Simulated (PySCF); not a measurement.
Gas-phase reaction: 2 SnI₂ + 5 Cl₂ ⇌ 2 SnCl₃ + 4 ICl

Method: PySCF energies (xtb for GFN2) plus ideal-gas RRHO corrections (1 bar). † marks an energy on the PBE0/def2-TZVP geometry and frequencies; other levels use their own. MP2 and CCSD(T) freeze the core. Open shells (unrestricted): SnCl₃ (multiplicity 2); the rest are closed-shell singlets. GFN2 has no spin-polarisation term. B3LYP is the form with VWN-RPA correlation. I, Sn: scalar-relativistic def2 core potential, no spin-orbit coupling. SnCl₃: computed as isolated molecules; such fragments, hydroxides, amides, oligomers or adducts are transient or little studied in the gas. MP2 isn't extrapolated to the basis-set limit. CCSD(T) isn't extrapolated to the basis-set limit.

| level | ΔH°(298 K), kJ |
|---|---|
| B3LYP/def2-TZVP† | -412 |
| BLYP/def2-TZVP† | -390 |
| CCSD(T)/def2-SVP† | -434 |
| GFN2-xTB | … |
| HF/def2-TZVP† | -526 |
| MP2/def2-TZVPP† | -417 |
| PBE0/def2-QZVP† | … |
| PBE0/def2-TZVP | … |
| ωB97X-V/def2-TZVP† | … |

Task: Some entries are withheld; supply them.

Result: 
- GFN2-xTB, ΔH°(298 K), kJ: -85
- PBE0/def2-QZVP†, ΔH°(298 K), kJ: -430
- PBE0/def2-TZVP, ΔH°(298 K), kJ: -423
- ωB97X-V/def2-TZVP†, ΔH°(298 K), kJ: -461
